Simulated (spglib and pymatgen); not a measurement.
## Tm₅Ir₂ in C2/c

Space group C2/c (No. 15); a = 15.4072 Å, b = 6.4446 Å, c = 7.1655 Å, α = 90.00°, β = 96.97°, γ = 90.00°

```csv
atom,site,symmetry,x,y,z
Tm,8f,1,0.0907,0.1210,0.4192
Tm,8f,1,0.2784,0.0675,0.1813
Tm,4e,2,0.0000,0.5733,0.2500
Ir,8f,1,0.1091,0.2810,0.0732
```

Task: List all atoms of the conventional cell.

Result: 28 atoms, in fractional coordinates:

| atom | x | y | z |
|---|---|---|---|
| Tm | 0.0907 | 0.1210 | 0.4192 |
| Tm | 0.0907 | 0.8790 | 0.9192 |
| Tm | 0.4093 | 0.3790 | 0.5808 |
| Tm | 0.4093 | 0.6210 | 0.0808 |
| Tm | 0.5907 | 0.3790 | 0.9192 |
| Tm | 0.5907 | 0.6210 | 0.4192 |
| Tm | 0.9093 | 0.1210 | 0.0808 |
| Tm | 0.9093 | 0.8790 | 0.5808 |
| Tm | 0.2216 | 0.4325 | 0.8187 |
| Tm | 0.2216 | 0.5675 | 0.3187 |
| Tm | 0.2784 | 0.0675 | 0.1813 |
| Tm | 0.2784 | 0.9325 | 0.6813 |
| Tm | 0.7216 | 0.0675 | 0.3187 |
| Tm | 0.7216 | 0.9325 | 0.8187 |
| Tm | 0.7784 | 0.4325 | 0.6813 |
| Tm | 0.7784 | 0.5675 | 0.1813 |
| Tm | 0.0000 | 0.4267 | 0.7500 |
| Tm | 0.0000 | 0.5733 | 0.2500 |
| Tm | 0.5000 | 0.0733 | 0.2500 |
| Tm | 0.5000 | 0.9267 | 0.7500 |
| Ir | 0.1091 | 0.2810 | 0.0732 |
| Ir | 0.1091 | 0.7190 | 0.5732 |
| Ir | 0.3909 | 0.2190 | 0.9268 |
| Ir | 0.3909 | 0.7810 | 0.4268 |
| Ir | 0.6091 | 0.2190 | 0.5732 |
| Ir | 0.6091 | 0.7810 | 0.0732 |
| Ir | 0.8909 | 0.2810 | 0.4268 |
| Ir | 0.8909 | 0.7190 | 0.9268 |

Coordinates from mp-1105081 of the Materials Project (computed, not measured). Worked out with spglib and pymatgen to 0.01 Å.
